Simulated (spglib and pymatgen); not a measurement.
**InGaCuAgTe$_{4}$ in I-4**

```cif
data_Ag2Cu2Ga2In2Te8
_chemical_formula_sum 'In2 Ga2 Cu2 Ag2 Te8'
_space_group_name_H-M_alt 'I-4'
_space_group_IT_number 82
_space_group_name_Hall 'I -4'
_cell_length_a 6.35710
_cell_length_b 6.35710
_cell_length_c 12.46191
_cell_angle_alpha 90.000
_cell_angle_beta 90.000
_cell_angle_gamma 90.000
loop_
_atom_site_label
_atom_site_type_symbol
_atom_site_symmetry_multiplicity
_atom_site_Wyckoff_symbol
_atom_site_fract_x
_atom_site_fract_y
_atom_site_fract_z
_atom_site_occupancy
In1 In 2 b 0.00000 0.00000 0.50000 1
Ga1 Ga 2 c 0.00000 0.50000 0.25000 1
Cu1 Cu 2 a 0.00000 0.00000 0.00000 1
Ag1 Ag 2 d 0.50000 0.00000 0.25000 1
Te1 Te 8 g 0.25871 0.27577 0.37520 1
```

**Question.** Describe the stacking of atomic layers parallel to (101) and the surface mesh of an ideal cut.

**Answer.** Surface mesh 6.357 Å × 7.683 Å, angle 114.4°, area 44.47 Å². The stacking repeats (up to a lateral shift) every 5.663 Å. Layers (atoms within 0.1 Å grouped), per mesh:

```
layer  height (Å)  atoms  gap to next (Å)
-----  ----------  -----  ---------------
1            0.00     In             0.76
2            0.76     Te             0.66
3            1.42     Ag             0.85
4            2.27     Te             0.56
5            2.83     Cu             0.66
6            3.49     Te             0.76
7            4.25     Ga             0.56
8            4.81     Te             0.85
```

The structure is the DFT-relaxed one (GGA, GGA+U or r2SCAN) of Materials Project entry mp-1224000. (spglib and pymatgen; tolerance 0.01 Å.)
